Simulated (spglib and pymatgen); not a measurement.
Space group P6₃/mmc (No. 194); a = b = 6.7330 Å, c = 5.5351 Å, α = β = 90.00°, γ = 120.00°

| atom | site | symmetry | x | y | z |
|---|---|---|---|---|---|
| Tm | 6h | mm2 | 0.1702 | 0.3405 | 0.2500 |
| In | 2d | -6m2 | 0.6667 | 0.3333 | 0.2500 |

Problem. How many optical modes are there at Γ, of which symmetry, and which show in IR and Raman spectra?

Solution. Point group 6/mmm, 8 atoms in the primitive cell, 24 modes. Γ = A1g + A2g + 2B1g + E1g + 3E2g + 2A2u + B1u + B2u + 3E1u + E2u. Acoustic: A2u + E1u. IR active: A2u + 2E1u. Raman active: A1g + E1g + 3E2g. Silent: A2g + 2B1g + B1u + B2u + E2u. (Labels as in phonopy's character tables, standard setting.)

Structure: Materials Project mp-1187834, relaxed with DFT. Worked out with spglib and pymatgen to 0.01 Å.
